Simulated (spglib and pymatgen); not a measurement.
# Li2H6Pt structure problem

Space group Fm-3m (No. 225); a = 6.650 Å, b = 6.650 Å, c = 6.650 Å, α = 90.00°, β = 90.00°, γ = 90.00°

```
atom  site  symmetry       x       y       z
----  ----  --------  ------  ------  ------
Li      8c      -43m  0.2500  0.2500  0.2500
H      24e      4m.m  0.0000  0.0000  0.2452
Pt      4a      m-3m  0.0000  0.0000  0.0000
```

Q: Compute the powder pattern for Mo Kα radiation (λ = 0.71073 Å).

A: Simulated powder pattern, Mo Kα, λ = 0.71073 Å (kinematic, ideal powder, no thermal factors, no anomalous dispersion; the 30 strongest lines at most, above 1 %, up to 2θ = 45°):

```csv
2θ (°),d (Å),I/Imax (%),hkl
10.62,3.839,100,(111)
12.27,3.325,50,(200)
17.39,2.351,48,(220)
20.42,2.005,59,(311)
21.34,1.920,14,(222)
24.69,1.662,10,(400)
26.94,1.526,27,(331)
27.65,1.487,23,(420)
30.35,1.357,21,(422)
32.24,1.280,21,(511)+(333)
35.19,1.176,6.9,(440)
36.86,1.124,21,(531)
37.40,1.108,12,(442)+(600)
39.51,1.051,9.1,(620)
41.03,1.014,7.4,(533)
41.52,1.003,6.3,(622)
43.46,0.960,2.3,(444)
44.87,0.931,11,(551)+(711)
```

The structure is the DFT-relaxed one (GGA, GGA+U or r2SCAN) of Materials Project entry mp-1078552. Analysis: spglib and pymatgen, 0.01 Å.
